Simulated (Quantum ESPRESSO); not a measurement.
```
CELL_PARAMETERS angstrom
      0.00000     5.05898     4.90872
      5.05898     0.00000     4.90872
      5.05898     5.05898     0.00000
ATOMIC_POSITIONS crystal
  Tl 0.75000 0.75000 0.75000
  Tl 0.25000 0.25000 0.25000
  Sn 0.00000 0.00000 0.00000
  Cl 0.75044 0.75044 0.24956
  Cl 0.24956 0.24956 0.75044
  Cl 0.24348 0.75652 0.75652
  Cl 0.75652 0.24348 0.24348
  Cl 0.75652 0.24348 0.75652
  Cl 0.24348 0.75652 0.24348
```
The cell was made here from a computed Materials Project entry: strained by -2 % along the cube axis and by +1 % across it, atoms relaxed (PBE without dispersion, pw.x of a modified build of Quantum ESPRESSO, symmetry kept). The parent is Tl2SnCl6 in Fm-3m; whether this form has been observed was not checked. Stability against distortions was not tested.

A lattice sum over point charges, one formal value an element (Tl +1, Sn +4, Cl -1), with no Sternheimer factor, costs far less than a self-consistent run. Taken along the main axis of each site's self-consistent tensor, it gives:

```json
[
 {"site": "Tl (atoms 1, 2)", "V along that axis, point charges (a.u.)": "0.000"},
 {"site": "Sn (atom 3)", "V along that axis, point charges (a.u.)": "-0.001"},
 {"site": "Cl1 (atoms 4, 5)", "V along that axis, point charges (a.u.)": "0.056"},
 {"site": "Cl2 (atoms 6, 7, 8, 9)", "V along that axis, point charges (a.u.)": "0.054"}
]
```

Task: How do the values of the PAW reconstruction of the field gradient on a scalar-relativistic PBE ground state (Quantum ESPRESSO, JTH datasets) compare?

Result: 
| site | Vzz, PAW (a.u.) | PAW over point charges |
|---|---|---|
| Tl | -0.033 | – |
| Sn | -0.122 | – |
| Cl1 | 1.638 | 29 |
| Cl2 | 1.549 | 29 |
  Cores are frozen. Against all-electron runs on small test molecules, this scheme's |Vzz| missed by −3 to −9 % on Cl. Tl, Sn had no test against all-electron runs. Spin–orbit coupling is left out, a limit on Tl, Sn.
